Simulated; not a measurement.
A geometry optimisation was started from the structure below. [GeH3(tBu)]+, reference geometry (rough parent molecule geometry).

```xyz
17

Ge     0.7383     1.6931     0.1969
C     -0.0566    -0.1348    -0.0179
C     -0.2348    -0.7688     1.3577
C      0.8754    -0.9963    -0.8630
C     -1.4136    -0.0169    -0.7037
H      1.9698     1.6737     1.0474
H      1.1264     2.3002    -1.1205
H     -0.2225     2.6431     0.8455
H     -0.6612    -1.7700     1.2663
H      0.7230    -0.8522     1.8699
H     -0.9045    -0.1683     1.9724
H      1.8484    -1.0943    -0.3819
H      1.0229    -0.5521    -1.8482
H      0.4590    -1.9948    -0.9971
H     -1.3085     0.4175    -1.6990
H     -2.0828     0.6192    -0.1198
H     -1.8786    -0.9984    -0.8051
```
Charge +1, spin multiplicity 2.

### Question
Where does a relaxation with PBE0/def2-TZVP, unrestricted as run take it?

### Answer
After 9 energy evaluations the energy has fallen by 24.3 kcal/mol and the intended bonds are there, in a shape that is four-coordinate with largest angles of 117° and 117°. The end point (C3v): minimum.

Final geometry:
Bond lengths (Å): Ge1–C2 2.301, Ge1–H6 1.525, Ge1–H7 1.525, Ge1–H8 1.525, C2–C3 1.493, C2–C4 1.493, C2–C5 1.493, C3–H9 1.103, C3–H10 1.091, C3–H11 1.091, C4–H12 1.091, C4–H13 1.091, C4–H14 1.103, C5–H15 1.091, C5–H16 1.091, C5–H17 1.103; angles (°): C2–Ge1–H6 100.1, C2–Ge1–H7 100.1, C2–Ge1–H8 100.1, H6–Ge1–H7 117.0, H6–Ge1–H8 117.0, H7–Ge1–H8 117.0, Ge1–C2–C3 99.9, Ge1–C2–C4 99.9, Ge1–C2–C5 99.9, C3–C2–C4 117.1, C3–C2–C5 117.1, C4–C2–C5 117.1, C2–C3–H9 106.6, C2–C3–H10 113.4, C2–C3–H11 113.4, H9–C3–H10 106.3, H9–C3–H11 106.2, H10–C3–H11 110.4, C2–C4–H12 113.4, C2–C4–H13 113.4, C2–C4–H14 106.6, H12–C4–H13 110.4, H12–C4–H14 106.2, H13–C4–H14 106.3, C2–C5–H15 113.4, C2–C5–H16 113.4, C2–C5–H17 106.6, H15–C5–H16 110.4, H15–C5–H17 106.2, H16–C5–H17 106.3.

At the end point <S²> = 0.75. Bonds are judged by distance (1.2 times the sum of covalent radii, 1.32 for bridging hydrogen, 1.5 where pieces are held stiffly; atoms across a flat four-ring of two O, N, S or halogen bridges, and doubly bridged s-block atoms, are not joined).

The first relaxation and Hessian took about 25 core-minutes (a rough figure).
